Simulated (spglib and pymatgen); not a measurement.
Space group P4₂/nmc, origin choice 1 (No. 137); a = 4.9989 Å, b = 4.9989 Å, c = 6.9797 Å, α = 90.00°, β = 90.00°, γ = 90.00°

| atom | site | symmetry | x | y | z |
|---|---|---|---|---|---|
| Y | 2a | -4m2 | 0.0000 | 0.0000 | 0.0000 |
| Co | 8g | .m. | 0.0000 | 0.2459 | 0.3623 |
| B | 8g | .m. | 0.3252 | 0.0000 | 0.3423 |

Q: Expand the sites to the full conventional cell.

A: 18 atoms, in fractional coordinates:

```json
[
 {"atom": "Y", "x": "0.0000", "y": "0.0000", "z": "0.0000"},
 {"atom": "Y", "x": "0.5000", "y": "0.5000", "z": "0.5000"},
 {"atom": "Co", "x": "0.0000", "y": "0.2459", "z": "0.3623"},
 {"atom": "Co", "x": "0.0000", "y": "0.7541", "z": "0.3623"},
 {"atom": "Co", "x": "0.2459", "y": "0.0000", "z": "0.6377"},
 {"atom": "Co", "x": "0.2541", "y": "0.5000", "z": "0.8623"},
 {"atom": "Co", "x": "0.5000", "y": "0.2541", "z": "0.1377"},
 {"atom": "Co", "x": "0.5000", "y": "0.7459", "z": "0.1377"},
 {"atom": "Co", "x": "0.7459", "y": "0.5000", "z": "0.8623"},
 {"atom": "Co", "x": "0.7541", "y": "0.0000", "z": "0.6377"},
 {"atom": "B", "x": "0.0000", "y": "0.3252", "z": "0.6577"},
 {"atom": "B", "x": "0.0000", "y": "0.6748", "z": "0.6577"},
 {"atom": "B", "x": "0.1748", "y": "0.5000", "z": "0.1577"},
 {"atom": "B", "x": "0.3252", "y": "0.0000", "z": "0.3423"},
 {"atom": "B", "x": "0.5000", "y": "0.1748", "z": "0.8423"},
 {"atom": "B", "x": "0.5000", "y": "0.8252", "z": "0.8423"},
 {"atom": "B", "x": "0.6748", "y": "0.0000", "z": "0.3423"},
 {"atom": "B", "x": "0.8252", "y": "0.5000", "z": "0.1577"}
]
```

The structure is the DFT-relaxed one (GGA, GGA+U or r2SCAN) of Materials Project entry mp-1105964. Analysis: spglib and pymatgen, 0.01 Å.
